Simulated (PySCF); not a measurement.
Gas-phase reaction: 3 AlClF + 3 F → Al₂F₆ + AlCl₃

Method: PySCF energies plus ideal-gas RRHO corrections (1 bar). The comparison is the NASA 1993 polynomial table, which mixes measured and estimated data. After a fit of one offset per element over all species, the range-separated, M06-2X, PBE0/def2-QZVP and CCSD(T)/def2-TZVPP enthalpies, where run, lie to one side of the table for AlClF (+54 kJ/mol), Al₂F₆ (+36 kJ/mol): a fault of the table's entry, another state or a shared error of the levels is possible; this was not checked at source. † marks an energy on the PBE0/def2-TZVP geometry and frequencies. MP2 freezes the core. Open shells (unrestricted): AlClF (multiplicity 2), F (multiplicity 2); the rest are closed-shell singlets. Spin-orbit splitting is ignored; it lowers the true energy and changes the entropy of F. For this reaction the table lies outside the span of B3LYP, M06-2X, MP2, PBE0, r2SCAN, ωB97M-V, ωB97X-V in their largest bases here; which side is off was not settled. MP2 isn't extrapolated to the basis-set limit. The table's entry may be an old estimate for AlClF, Al₂F₆, AlCl₃ (not checked at source).

ωB97M-V/def2-TZVP† gives ΔH°(298 K) = -2144.5 kJ.

### Question
What does MP2/def2-SVP† give, and where does the table lie?

### Answer
MP2/def2-SVP†: -2173.4 kJ. Table: -1987.8 kJ.
